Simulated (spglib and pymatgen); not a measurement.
**Lu5SbPd2: a form to analyse**

A powder of Lu5SbPd2 is tetragonal.

Simulated powder pattern, Cu Kα, λ = 1.54184 Å (kinematic, ideal powder, no thermal factors, no anomalous dispersion; the 18 strongest lines at most, above 1 %, up to 2θ = 90°):

```json
[
 {"2θ (°)": "27.31", "I/Imax (%)": "11"},
 {"2θ (°)": "31.63", "I/Imax (%)": "22"},
 {"2θ (°)": "33.36", "I/Imax (%)": "100"},
 {"2θ (°)": "33.66", "I/Imax (%)": "9.0"},
 {"2θ (°)": "35.95", "I/Imax (%)": "24"},
 {"2θ (°)": "37.78", "I/Imax (%)": "55"},
 {"2θ (°)": "40.52", "I/Imax (%)": "8.8"},
 {"2θ (°)": "43.23", "I/Imax (%)": "9.4"},
 {"2θ (°)": "54.29", "I/Imax (%)": "10"},
 {"2θ (°)": "54.49", "I/Imax (%)": "7.9"},
 {"2θ (°)": "55.00", "I/Imax (%)": "6.5"},
 {"2θ (°)": "55.34", "I/Imax (%)": "8.5"},
 {"2θ (°)": "56.08", "I/Imax (%)": "8.7"},
 {"2θ (°)": "56.59", "I/Imax (%)": "9.2"},
 {"2θ (°)": "58.93", "I/Imax (%)": "13"},
 {"2θ (°)": "68.65", "I/Imax (%)": "13"},
 {"2θ (°)": "70.59", "I/Imax (%)": "17"},
 {"2θ (°)": "84.89", "I/Imax (%)": "7.2"}
]
```

**Question.** Assign Miller indices and find the cell.

**Answer.** Centring I, a = b = 7.531 Å, c = 13.356 Å, α = β = γ = 90.00°. Lines: 27.31° (211), 31.63° (114), 33.36° (213), 33.66° (220), 35.95° (204), 37.78° (310), 40.52° (006), 43.23° (215), 54.29° (413), 54.49° (420), 55.00° (008), 55.34° (217), 56.08° (404), 56.59° (316), 58.93° (334), 68.65° (318), 70.59° (523), 84.89° (2 1 11). The structure behind the pattern has space group I4/mcm (No. 140); the lines alone need not fix it.

Structure: Materials Project mp-15846, relaxed with DFT. By spglib and pymatgen, symprec 0.01 Å.
